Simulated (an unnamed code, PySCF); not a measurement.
PySCF was given this input:
```python
from pyscf import gto, scf, dft

mol = gto.Mole()
mol.atom = '''
    Al    1.278508   -0.002246   -0.017507
    Al   -1.280333    0.002126    0.071097
    C    -0.000086    1.784195   -0.027895
    H     0.877738    2.285826    0.429871
    H    -0.843166    2.286072    0.490951
    H    -0.036724    2.160243   -1.063296
    Br    2.478523   -0.001034    1.883525
    Br    2.241174   -0.002066   -2.047530
    C    -0.008068   -1.784499   -0.020223
    H    -0.881341   -2.278026    0.456382
    H     0.840426   -2.289721    0.484786
    H     0.001188   -2.165675   -1.054352
    Br   -2.344050    0.007809    2.051326
    Br   -2.372374   -0.004577   -1.891672
'''
mol.basis = 'sto-3g'
mol.charge = 0
mol.spin = 0
mol.verbose = 4
mol.build()

mf = dft.RKS(mol)
mf.xc = 'pbe'
mf.grids.atom_grid = (99, 590)
mf.grids.prune = None
mf.kernel()
```

Q: Convert this to an input for the unnamed code.

A: One answer among several that fit: 
Input for the unnamed code:
```yaml
crystal:
  periodic: [false, false, false]
  atoms:
    - {symbol: Al, position_ang: [1.27850792, -0.00224557, -0.01750719]}
    - {symbol: Al, position_ang: [-1.28033339, 0.00212614, 0.07109735]}
    - {symbol: C, position_ang: [-0.00008614, 1.78419474, -0.02789524]}
    - {symbol: H, position_ang: [0.87773782, 2.28582649, 0.42987077]}
    - {symbol: H, position_ang: [-0.84316632, 2.28607230, 0.49095091]}
    - {symbol: H, position_ang: [-0.03672415, 2.16024312, -1.06329595]}
    - {symbol: Br, position_ang: [2.47852280, -0.00103368, 1.88352487]}
    - {symbol: Br, position_ang: [2.24117416, -0.00206595, -2.04753026]}
    - {symbol: C, position_ang: [-0.00806827, -1.78449920, -0.02022255]}
    - {symbol: H, position_ang: [-0.88134148, -2.27802644, 0.45638156]}
    - {symbol: H, position_ang: [0.84042590, -2.28972051, 0.48478620]}
    - {symbol: H, position_ang: [0.00118816, -2.16567511, -1.05435175]}
    - {symbol: Br, position_ang: [-2.34405030, 0.00780940, 2.05132610]}
    - {symbol: Br, position_ang: [-2.37237413, -0.00457666, -1.89167234]}
basis:
  gaussian:
    orbitals: STO-3G
hamiltonian:
  xc: pbe
accuracy: high
```

Both were run: PySCF gave -10740.048178 Eh and the unnamed code -10740.048161 Eh, 0.016 mEh apart.
